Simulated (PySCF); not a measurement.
Computed IR spectrum (relative IR intensity) of a molecule C₂H₄F₂Si. Coordinates come from a PBE-D3(BJ)/def2-SVP optimisation. One conformer was computed; it need not be the lowest. Method: PBE-D3(BJ)/def2-SVP (PySCF). Frequencies are harmonic and unscaled.

Lines under 2 % of the strongest are left out, and lines within 2 cm⁻¹ are merged.

```tsv
ν (cm⁻¹)	relative intensity
314	2.7
636	29
739	24
748	24
837	5.7
900	100
932	18
996	54
1186	25
1651	62
2181	31
2184	54
3104	3.9
```

Q: Pick the molecule that these values belong to.
A) C=C[SiH](F)F
B) F/C=C\[SiH2]F
C) C=C(F)[SiH2]F
D) F/C=C(/F)[SiH3]

A: B, F/C=C\[SiH2]F
